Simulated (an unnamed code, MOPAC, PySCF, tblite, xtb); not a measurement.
Energy landscape of H2F, doublet: collinear F-H-H surface. Scanned: F-H distance and H-H distance.

- GFN2-xTB, 300 K electronic temperature (tblite)
- UHF/def2-SVP (PySCF)
- FCI/cc-pVDZ = full CI/cc-pVDZ, frozen core (unnamed code)
- UHF/cc-pVDZ (unnamed code)
- MP2/cc-pVDZ = MP2 on UHF/cc-pVDZ, frozen core run with the unnamed code
- CCSD/cc-pVDZ = CCSD on UHF/cc-pVDZ, frozen core in the unnamed code
- CCSD(T)/cc-pVDZ = CCSD(T) on UHF/cc-pVDZ, frozen core in the unnamed code
- CASSCF(9,6)/cc-pVDZ (unnamed code)
- MRCISD+Q/cc-pVDZ = FIC MRCISD+Q on CASSCF(9,6)/cc-pVDZ, frozen core (unnamed code)
- NEVPT2/cc-pVDZ = SC NEVPT2 on CASSCF(9,6)/cc-pVDZ, frozen core (unnamed code)
- NEVPT4(SD)/cc-pVDZ = unnamed code with FIC NEVPT4(SD) on CASSCF(9,6)/cc-pVDZ, frozen core
- CCSDT/cc-pVDZ = CCSDT on UHF/cc-pVDZ, frozen core run with the unnamed code
- CCSDT(Q)/cc-pVDZ = CCSDT(Q) on UHF/cc-pVDZ, frozen core run with the unnamed code
- UKS-PBE/cc-pVDZ = unrestricted PBE/cc-pVDZ in the unnamed code
- UKS-BLYP/cc-pVDZ = unrestricted BLYP/cc-pVDZ (unnamed code)
- PM7, unrestricted, heats of formation (MOPAC)
- AM1, unrestricted, heats of formation (MOPAC)
- GFN1-xTB (xtb)
- UKS-B3LYP/6-31G* = unrestricted B3LYP/6-31G*, spherical d (PySCF 2.14.0)
- UKS-B3LYP/3-21G = PySCF with unrestricted B3LYP/3-21G
- UKS-B3LYP/6-311+G** = unrestricted B3LYP/6-311+G**, spherical d run with PySCF
- UHF/3-21G = unrestricted Hartree-Fock/3-21G run with PySCF

Energies in kcal/mol at chosen points (x: F-H distance (Å); y: H-H distance (Å)), relative to x = 2.35, y = 0.75:

| method | (1.19, 1.76) | (1.48, 1.39) | (1.92, 1) | (1.68, 2.15) | (1.19, 1.22) | (0.85, 0.75) | (1.19, 0.82) |
|---|---|---|---|---|---|---|---|
| GFN2-xTB | 9.9 | 13.5 | 0.3 | 55.1 | -4.2 | 43.2 | -4.0 |
| UHF | 25.1 | 53.6 | 20.9 | 74.5 | 24.2 | 49.9 | 21.5 |
| FCI/cc-pVDZ | 5.4 | 38.9 | 16.6 | 68.7 | 3.9 | 33.1 | 4.2 |
| UHF/cc-pVDZ | 26.8 | 53.9 | 20.8 | 74.5 | 25.6 | 51.7 | 22.2 |
| MP2/cc-pVDZ | -1.3 | 48.7 | 18.6 | 82.4 | 0.7 | 26.7 | 4.8 |
| CCSD/cc-pVDZ | 6.9 | 41.0 | 16.7 | 73.6 | 5.5 | 34.2 | 5.4 |
| CCSD(T)/cc-pVDZ | 5.8 | 39.6 | 16.6 | 70.4 | 4.4 | 33.3 | 4.5 |
| CASSCF(9,6)/cc-pVDZ | 11.8 | 43.5 | 15.4 | 66.3 | 13.9 | 49.2 | 16.9 |
| MRCISD+Q/cc-pVDZ | 6.2 | 40.4 | 16.9 | 69.8 | 4.9 | 33.9 | 5.3 |
| NEVPT2/cc-pVDZ | -2.5 | 34.5 | 15.8 | 63.7 | -2.8 | 27.6 | 0.6 |
| NEVPT4(SD)/cc-pVDZ | 5.4 | 39.6 | 16.8 | 69.0 | 4.1 | 33.3 | 4.8 |
| CCSDT/cc-pVDZ | 5.7 | 39.2 | 16.6 | 69.2 | 4.2 | 33.3 | 4.4 |
| CCSDT(Q)/cc-pVDZ | 5.4 | 38.9 | 16.6 | 68.6 | 3.9 | 33.1 | 4.2 |
| UKS-PBE/cc-pVDZ | -8.6 | 17.5 | 8.0 | 54.0 | -14.2 | 20.3 | -14.6 |
| UKS-BLYP/cc-pVDZ | -4.9 | 18.8 | 8.3 | 55.7 | -11.4 | 24.8 | -12.3 |
| PM7 | 32.3 | 65.8 | 28.4 | 106.7 | 21.0 | 32.3 | 7.2 |
| AM1 | 10.1 | 50.1 | 24.9 | 84.4 | 10.1 | 2.9 | 6.4 |
| GFN1-xTB | 3.3 | 18.3 | 6.9 | 60.5 | -9.9 | 12.1 | -19.1 |
| UKS-B3LYP/6-31G* | 4.5 | 31.1 | 14.9 | 68.2 | -0.1 | 32.2 | -3.6 |
| UKS-B3LYP/3-21G | 12.4 | 34.8 | 16.2 | 72.9 | 6.5 | 47.3 | 1.1 |
| UKS-B3LYP/6-311+G** | -3.2 | 25.2 | 13.1 | 63.2 | -8.6 | 20.4 | -10.6 |
| UHF/3-21G | 34.5 | 55.1 | 22.2 | 75.2 | 33.2 | 69.7 | 26.1 |
